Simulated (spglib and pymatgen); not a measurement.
Space group Pmmn, origin choice 1 (No. 59); a = 4.837 Å, b = 5.779 Å, c = 5.272 Å, α = 90.00°, β = 90.00°, γ = 90.00°

```
atom  site  symmetry       x       y       z
----  ----  --------  ------  ------  ------
In      2a       mm2  0.0000  0.0000  0.6645
Au      2b       mm2  0.5000  0.0000  0.3373
Au      4e       m..  0.0000  0.2515  0.1632
```

In the conventional cell, repeated periodically, the Au atom at (0.5000, 0.0000, 0.3373) of the first cell is replaced by Sc; no atom relaxes.

What space group results, and how do the sites split?

Orthorhombic, point group mm2 (order 4, from 8), Pearson symbol oP8. Geometry alone; nothing is said of energy. Sites in one of the equivalent settings:

Space group Pmm2 (No. 25); a = 4.837 Å, b = 5.779 Å, c = 5.272 Å, α = β = γ = 90.00°

```csv
atom,site,symmetry,x,y,z
In,1d,mm2,0.5000,0.5000,0.3355
In,1a,mm2,0.0000,0.0000,0.6645
Au,1b,mm2,0.0000,0.5000,0.6627
Sc,1c,mm2,0.5000,0.0000,0.3373
Au,2g,m..,0.0000,0.2515,0.1632
Au,2h,m..,0.5000,0.2485,0.8368
```

Structure: Materials Project mp-569683, relaxed with DFT. Analysis: spglib and pymatgen, 0.01 Å.
